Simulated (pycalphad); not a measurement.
CALPHAD calculation (pycalphad, COST 507 light-alloy database (1999)), 1 atm. These are 1990s assessments: newer ones move some temperatures and phases. Amounts are mole fractions of atoms. Diffusion is slow at the low end, where real alloys seldom reach equilibrium.

Give the equilibrium state of W-6.97Al (at.%) at 477 °C.


```
T = 750.00 K, P = 101325 Pa, N = 1 mol of atoms
G = -31374 J/mol, H = 10919 J/mol, S = 56.39 J/(mol K)  (SER reference)
chemical potentials (J/mol): W -30731, Al -39956
phase             fraction       x(W)      x(Al)
BCC_A2              0.9730     0.9506     0.0494
AL4W                0.0270     0.2000     0.8000
```

Give the equilibrium state of W-6.97Al (at.%) at 2477 °C.

BCC_A2, fraction 0.971, with 5.3 Al at.%; LIQUID, fraction 0.029, with 63.5 Al at.%.

Database names, with the compositions (at.%) that they take in these runs: AL4W: Al 80 W 20. BCC_A2 is bcc.
